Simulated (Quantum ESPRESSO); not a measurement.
# 1T-SnTe2, 1 layer, stepped through biaxial strain, part 4 of 6

What law, if any, do the results for 1T-SnTe2, 1 layer follow against biaxial strain?

Quantum ESPRESSO 7.5; plane-wave DFT, PBE, GBRV ultrasoft pseudopotentials.

So far. Step 4 (Ground state, -4 %): By band count these two levels touch or overlap: there is no gap, and they are no band edges. Step 6 (Bands along a path, -4 %): By band count these two levels touch or overlap: there is no gap, and they are no band edges.

### 7. Relaxation with pw.x, -3 %

Contents of m1.relax.in:

```
&control
  prefix = 'm1.relax'
  outdir = './out'
  pseudo_dir = './pseudo'
  nstep = 40
  forc_conv_thr = 0.0003
  calculation = 'relax'
  tstress = .true.
/
&system
  ibrav = 0
  nat = 3
  ntyp = 2
  ecutwfc = 50
  ecutrho = 250
  occupations = 'smearing'
  smearing = 'fd'
  degauss = 0.002
/
&electrons
  conv_thr = 1e-09
  mixing_beta = 0.4
  electron_maxstep = 120
  mixing_mode = 'plain'
/
&ions
/
ATOMIC_SPECIES
  Te  127.6000  te_pbe_v1.uspp.F.UPF
  Sn  118.7100  sn_pbe_v1.4.uspp.F.UPF
CELL_PARAMETERS angstrom
  3.98477001137000 0.00000000000000 0.00000000000000
  -1.99238500617000 3.45091205809000 0.00000000000000
  0.00000000000000 0.00000000000000 18.00234610300000
ATOMIC_POSITIONS crystal
  Te  0.666666666700 0.333333333300 0.400489318000
  Sn  0.000000000000 0.000000000000 0.500000000000
  Te  0.333333333300 0.666666666700 0.599510682000
K_POINTS automatic
  12 12 1 0 0 0
```

Started as:

```
$ OMP_NUM_THREADS=1 mpirun -n 4 pw.x -nk 4 -in m1.relax.in > m1.relax.out
```

The log of the run:

```text
[banner, memory and clock lines left out]
Program PWSCF v.7.5 starts
[...]
Message from routine setup:
[...]
number of electrons       =        26.00
     number of Kohn-Sham states=           17
     kinetic-energy cutoff     =      50.0000  Ry
     charge density cutoff     =     250.0000  Ry
[...]
number of k points=    19  Fermi-Dirac smearing, width (Ry)=  0.0020
[...]
Dense  grid:   111309 G-vectors     FFT dimensions: (  40,  40, 180)
[...]
negative rho (up, down):  1.755E-04 0.000E+00
     Starting wfcs are   17 randomized atomic wfcs
[...]
negative rho (up, down):  9.240E-05 0.000E+00
[...]
estimated scf accuracy    <       0.40453730 Ry
[...]
negative rho (up, down):  1.285E-04 0.000E+00
[...]
estimated scf accuracy    <       0.05424680 Ry
[...]
negative rho (up, down):  1.490E-04 0.000E+00
[...]
estimated scf accuracy    <       0.01034877 Ry
[...]
negative rho (up, down):  1.809E-04 0.000E+00
[...]
estimated scf accuracy    <       0.00200503 Ry
[...]
negative rho (up, down):  1.900E-04 0.000E+00
[...]
estimated scf accuracy    <       0.00100325 Ry
[...]
negative rho (up, down):  1.928E-04 0.000E+00
[...]
estimated scf accuracy    <       0.00018369 Ry
[...]
negative rho (up, down):  1.957E-04 0.000E+00
[...]
estimated scf accuracy    <       0.00000486 Ry
[...]
negative rho (up, down):  1.969E-04 0.000E+00
[...]
estimated scf accuracy    <       0.00000065 Ry
[...]
negative rho (up, down):  1.976E-04 0.000E+00
[...]
estimated scf accuracy    <       0.00000014 Ry
[...]
negative rho (up, down):  1.980E-04 0.000E+00
[...]
estimated scf accuracy    <       0.00000002 Ry
[...]
negative rho (up, down):  1.986E-04 0.000E+00
[...]
the Fermi energy is    -0.2850 ev
!    total energy              =    -212.25362342 Ry
     estimated scf accuracy    <          2.1E-10 Ry
     smearing contrib. (-TS)   =      -0.00029455 Ry
     internal energy E=F+TS    =    -212.25332887 Ry
[...]
one-electron contribution =    -604.93636697 Ry
     hartree contribution      =     309.91110034 Ry
     xc contribution           =     -71.93468611 Ry
     ewald contribution        =     154.70662387 Ry
     convergence has been achieved in  11 iterations
     negative rho (up, down):  1.986E-04 0.000E+00
[...]
Total force =     0.018035     Total SCF correction =     0.000027
[...]
negative rho (up, down):  1.986E-04 0.000E+00
[...]
negative rho (up, down):  1.990E-04 0.000E+00
[...]
negative rho (up, down):  1.984E-04 0.000E+00
[...]
estimated scf accuracy    <       0.00000279 Ry
[...]
negative rho (up, down):  1.982E-04 0.000E+00
[...]
estimated scf accuracy    <       0.00000075 Ry
[...]
negative rho (up, down):  1.981E-04 0.000E+00
[...]
estimated scf accuracy    <       0.00000007 Ry
[...]
negative rho (up, down):  1.980E-04 0.000E+00
[...]
estimated scf accuracy    <       0.00000002 Ry
[...]
negative rho (up, down):  1.980E-04 0.000E+00
[...]
the Fermi energy is    -0.2795 ev
!    total energy              =    -212.25392230 Ry
     estimated scf accuracy    <          7.9E-10 Ry
     smearing contrib. (-TS)   =      -0.00030891 Ry
     internal energy E=F+TS    =    -212.25361338 Ry
[...]
one-electron contribution =    -603.90839014 Ry
     hartree contribution      =     309.40172784 Ry
     xc contribution           =     -71.92834969 Ry
     ewald contribution        =     154.18139861 Ry
     convergence has been achieved in   5 iterations
     negative rho (up, down):  1.980E-04 0.000E+00
[...]
Total force =     0.015129     Total SCF correction =     0.000002
[...]
negative rho (up, down):  1.980E-04 0.000E+00
[...]
WARNING: bfgs curvature condition failed, Theta= 0.954
[...]
negative rho (up, down):  1.985E-04 0.000E+00
[...]
negative rho (up, down):  1.978E-04 0.000E+00
[...]
estimated scf accuracy    <       0.00000321 Ry
[...]
negative rho (up, down):  1.975E-04 0.000E+00
[...]
estimated scf accuracy    <       0.00000087 Ry
[...]
negative rho (up, down):  1.974E-04 0.000E+00
[...]
estimated scf accuracy    <       0.00000007 Ry
[...]
negative rho (up, down):  1.974E-04 0.000E+00
[...]
estimated scf accuracy    <       0.00000002 Ry
[...]
negative rho (up, down):  1.973E-04 0.000E+00
[...]
estimated scf accuracy    <          8.4E-10 Ry
[...]
negative rho (up, down):  1.973E-04 0.000E+00
[...]
estimated scf accuracy    <          1.3E-10 Ry
[...]
negative rho (up, down):  1.973E-04 0.000E+00
[...]
the Fermi energy is    -0.2751 ev
!    total energy              =    -212.25419174 Ry
     estimated scf accuracy    <          2.1E-11 Ry
     smearing contrib. (-TS)   =      -0.00032158 Ry
     internal energy E=F+TS    =    -212.25387016 Ry
[...]
one-electron contribution =    -602.77713111 Ry
     hartree contribution      =     308.84084544 Ry
     xc contribution           =     -71.92140408 Ry
     ewald contribution        =     153.60381959 Ry
     convergence has been achieved in   7 iterations
     negative rho (up, down):  1.973E-04 0.000E+00
[...]
Total force =     0.012047     Total SCF correction =     0.000007
[...]
negative rho (up, down):  1.973E-04 0.000E+00
[...]
negative rho (up, down):  1.990E-04 0.000E+00
[...]
negative rho (up, down):  1.974E-04 0.000E+00
[...]
estimated scf accuracy    <       0.00000699 Ry
[...]
negative rho (up, down):  1.968E-04 0.000E+00
[...]
estimated scf accuracy    <       0.00000192 Ry
[...]
negative rho (up, down):  1.965E-04 0.000E+00
[...]
estimated scf accuracy    <       0.00000012 Ry
[...]
negative rho (up, down):  1.964E-04 0.000E+00
[...]
estimated scf accuracy    <       0.00000004 Ry
[...]
negative rho (up, down):  1.963E-04 0.000E+00
[...]
estimated scf accuracy    <          1.5E-09 Ry
[...]
negative rho (up, down):  1.963E-04 0.000E+00
[...]
estimated scf accuracy    <          2.7E-10 Ry
[...]
negative rho (up, down):  1.963E-04 0.000E+00
[...]
estimated scf accuracy    <          3.7E-11 Ry
[...]
negative rho (up, down):  1.962E-04 0.000E+00
[...]
the Fermi energy is    -0.2718 ev
!    total energy              =    -212.25448329 Ry
     estimated scf accuracy    <          1.4E-11 Ry
     smearing contrib. (-TS)   =      -0.00033040 Ry
     internal energy E=F+TS    =    -212.25415289 Ry
[...]
one-electron contribution =    -601.07982404 Ry
     hartree contribution      =     307.99889961 Ry
     xc contribution           =     -71.91102970 Ry
     ewald contribution        =     152.73780123 Ry
     convergence has been achieved in   8 iterations
     negative rho (up, down):  1.962E-04 0.000E+00
[...]
Total force =     0.007570     Total SCF correction =     0.000004
[...]
negative rho (up, down):  1.962E-04 0.000E+00
[...]
negative rho (up, down):  2.008E-04 0.000E+00
[...]
negative rho (up, down):  1.972E-04 0.000E+00
[...]
estimated scf accuracy    <       0.00001511 Ry
[...]
negative rho (up, down):  1.958E-04 0.000E+00
[...]
estimated scf accuracy    <       0.00000416 Ry
[...]
negative rho (up, down):  1.952E-04 0.000E+00
[...]
estimated scf accuracy    <       0.00000028 Ry
[...]
negative rho (up, down):  1.949E-04 0.000E+00
[...]
estimated scf accuracy    <       0.00000009 Ry
[...]
negative rho (up, down):  1.948E-04 0.000E+00
[...]
estimated scf accuracy    <          5.6E-09 Ry
[...]
negative rho (up, down):  1.947E-04 0.000E+00
[...]
estimated scf accuracy    <          7.9E-10 Ry
[...]
negative rho (up, down):  1.947E-04 0.000E+00
[...]
estimated scf accuracy    <          2.5E-10 Ry
[...]
negative rho (up, down):  1.947E-04 0.000E+00
[...]
estimated scf accuracy    <          5.5E-11 Ry
[...]
negative rho (up, down):  1.947E-04 0.000E+00
[...]
the Fermi energy is    -0.2724 ev
!    total energy              =    -212.25467437 Ry
     estimated scf accuracy    <          1.4E-11 Ry
     smearing contrib. (-TS)   =      -0.00031951 Ry
     internal energy E=F+TS    =    -212.25435487 Ry
[...]
one-electron contribution =    -598.53382674 Ry
     hartree contribution      =     306.73558489 Ry
     xc contribution           =     -71.89573210 Ry
     ewald contribution        =     151.43961908 Ry
     convergence has been achieved in   9 iterations
     negative rho (up, down):  1.947E-04 0.000E+00
[...]
Total force =     0.001005     Total SCF correction =     0.000008
[...]
negative rho (up, down):  1.947E-04 0.000E+00
[...]
negative rho (up, down):  1.946E-04 0.000E+00
[...]
negative rho (up, down):  1.945E-04 0.000E+00
[...]
estimated scf accuracy    <       0.00000035 Ry
[...]
negative rho (up, down):  1.945E-04 0.000E+00
[...]
estimated scf accuracy    <       0.00000010 Ry
[...]
negative rho (up, down):  1.945E-04 0.000E+00
[...]
estimated scf accuracy    <          5.2E-09 Ry
[...]
negative rho (up, down):  1.945E-04 0.000E+00
[...]
estimated scf accuracy    <          1.6E-09 Ry
[...]
negative rho (up, down):  1.944E-04 0.000E+00
[...]
estimated scf accuracy    <          2.0E-10 Ry
[...]
negative rho (up, down):  1.944E-04 0.000E+00
[...]
the Fermi energy is    -0.2729 ev
!    total energy              =    -212.25467781 Ry
     estimated scf accuracy    <          1.4E-11 Ry
     smearing contrib. (-TS)   =      -0.00031598 Ry
     internal energy E=F+TS    =    -212.25436183 Ry
[...]
one-electron contribution =    -598.14425416 Ry
     hartree contribution      =     306.54229246 Ry
     xc contribution           =     -71.89342862 Ry
     ewald contribution        =     151.24102849 Ry
     convergence has been achieved in   6 iterations
     negative rho (up, down):  1.944E-04 0.000E+00
[...]
Total force =     0.000001     Total SCF correction =     0.000002
[...]
negative rho (up, down):  1.944E-04 0.000E+00
[...]
```

It took 1.8 min on 4 MPI ranks of Arm Neoverse V1, shared host; peak memory 0.77 GiB; 7.3 min of CPU time.

The steps of the relaxation:

| step | energy less that of the first step (eV) | largest force (eV/Å) |
| --- | --- | --- |
| 1 | 0.0000 | 0.3279 |
| 2 | -0.0041 | 0.2751 |
| 3 | -0.0077 | 0.2190 |
| 4 | -0.0117 | 0.1376 |
| 5 | -0.0143 | 0.0183 |
| 6 | -0.0143 | 0.0000 |

The atoms that moved most (Å):

| atom | dx | dy | dz | length |
| --- | --- | --- | --- | --- |
| Te1 | 0.000 | 0.000 | -0.045 | 0.045 |
| Te3 | 0.000 | 0.000 | 0.045 | 0.045 |

The relaxed structure:

```cif
data_structure
_symmetry_space_group_name_H-M 'P 1'
_symmetry_Int_Tables_number 1
_cell_length_a 3.9848
_cell_length_b 3.9848
_cell_length_c 18.0023
_cell_angle_alpha 90.000
_cell_angle_beta 90.000
_cell_angle_gamma 120.000
_cell_volume 247.55
loop_
_atom_site_label
_atom_site_type_symbol
_atom_site_fract_x
_atom_site_fract_y
_atom_site_fract_z
_atom_site_occupancy
Te1 Te 0.66667 0.33333 0.39801 1
Sn2 Sn 0.00000 0.00000 0.50000 1
Te3 Te 0.33333 0.66667 0.60199 1
```

The relaxation lowers the energy by 5 meV an atom.

Numbers from this step:

```
free energy             : -2887.8720 eV
energy at zero smearing : -2887.8699 eV
Fermi energy            : -0.2729 eV
```

### 8. Self-consistent run, -3 %

Contents of m1.scf.in:

```
&control
  prefix = 'm1.scf'
  outdir = './out'
  pseudo_dir = './pseudo'
  calculation = 'scf'
  tprnfor = .true.
/
&system
  ibrav = 0
  nat = 3
  ntyp = 2
  ecutwfc = 40
  ecutrho = 200
  occupations = 'smearing'
  smearing = 'fd'
  degauss = 0.002
  nbnd = 17
/
&electrons
  conv_thr = 1e-09
  mixing_beta = 0.4
  electron_maxstep = 120
  mixing_mode = 'plain'
/
ATOMIC_SPECIES
  Te  127.6000  te_pbe_v1.uspp.F.UPF
  Sn  118.7100  sn_pbe_v1.4.uspp.F.UPF
CELL_PARAMETERS angstrom
  3.98477001137000 0.00000000000000 0.00000000000000
  -1.99238500617000 3.45091205809000 0.00000000000000
  0.00000000000000 0.00000000000000 18.00234610300000
ATOMIC_POSITIONS crystal
  Te  0.666666666700 0.333333333300 0.398013826300
  Sn  0.000000000000 0.000000000000 0.500000000000
  Te  0.333333333300 0.666666666700 0.601986173700
K_POINTS automatic
  12 12 1 0 0 0
```

Started as:

```
$ OMP_NUM_THREADS=1 mpirun -n 4 pw.x -nk 4 -in m1.scf.in > m1.scf.out
```

The log of the run:

```text
[banner, memory and clock lines left out]
Program PWSCF v.7.5 starts
[...]
Message from routine setup:
[...]
number of electrons       =        26.00
     number of Kohn-Sham states=           17
     kinetic-energy cutoff     =      40.0000  Ry
     charge density cutoff     =     200.0000  Ry
[...]
number of k points=    19  Fermi-Dirac smearing, width (Ry)=  0.0020
[...]
Dense  grid:    79617 G-vectors     FFT dimensions: (  36,  36, 160)
[...]
negative rho (up, down):  1.368E-04 0.000E+00
     Starting wfcs are   17 randomized atomic wfcs
[...]
negative rho (up, down):  2.024E-05 0.000E+00
[...]
estimated scf accuracy    <       0.40192144 Ry
[...]
negative rho (up, down):  1.594E-05 0.000E+00
[...]
estimated scf accuracy    <       0.05241715 Ry
[...]
negative rho (up, down):  1.347E-05 0.000E+00
[...]
estimated scf accuracy    <       0.01234288 Ry
[...]
negative rho (up, down):  3.250E-05 0.000E+00
[...]
estimated scf accuracy    <       0.00211272 Ry
[...]
negative rho (up, down):  3.623E-05 0.000E+00
[...]
estimated scf accuracy    <       0.00124197 Ry
[...]
negative rho (up, down):  3.603E-05 0.000E+00
[...]
estimated scf accuracy    <       0.00020557 Ry
[...]
negative rho (up, down):  3.766E-05 0.000E+00
[...]
estimated scf accuracy    <       0.00000401 Ry
[...]
negative rho (up, down):  3.837E-05 0.000E+00
[...]
estimated scf accuracy    <       0.00000047 Ry
[...]
negative rho (up, down):  3.880E-05 0.000E+00
[...]
estimated scf accuracy    <       0.00000009 Ry
[...]
negative rho (up, down):  3.909E-05 0.000E+00
[...]
estimated scf accuracy    <       0.00000001 Ry
[...]
negative rho (up, down):  3.956E-05 0.000E+00
[...]
the Fermi energy is    -0.2729 ev
!    total energy              =    -212.24834773 Ry
     estimated scf accuracy    <          2.9E-10 Ry
     smearing contrib. (-TS)   =      -0.00031583 Ry
     internal energy E=F+TS    =    -212.24803189 Ry
[...]
one-electron contribution =    -598.14000032 Ry
     hartree contribution      =     306.54562780 Ry
     xc contribution           =     -71.89468791 Ry
     ewald contribution        =     151.24102854 Ry
     convergence has been achieved in  11 iterations
     negative rho (up, down):  3.956E-05 0.000E+00
[...]
Total force =     0.000039     Total SCF correction =     0.000030
[...]
```

The job ended after 14 s (4 MPI ranks; peak memory 0.5 GiB; 57 s of CPU time).

Read from the output:

```
free energy                          : -2887.7859 eV
energy at zero smearing              : -2887.7837 eV
valence top, on the run's zero       : -0.1486 eV
conduction bottom, on the run's zero : -0.5929 eV
```

By band count these two levels touch or overlap: there is no gap, and they are no band edges.

[end of part 4 of 6]

[Logs are printed without paths, hosts, clocks, repeated set-up lines and the standing remarks that a program may print on its own settings, such as how far it seeks lower states.]

[Hosts, paths, dates, database ids (printed as entryN), source tags and the programs' standing remarks are cut or masked in the printed files.]

[Maps of the electrostatic potential energy from the unnamed code leave out the sawtooth potential of an applied field or a dipole correction, so their vacuum need not be flat; planar profiles and work functions include it.]
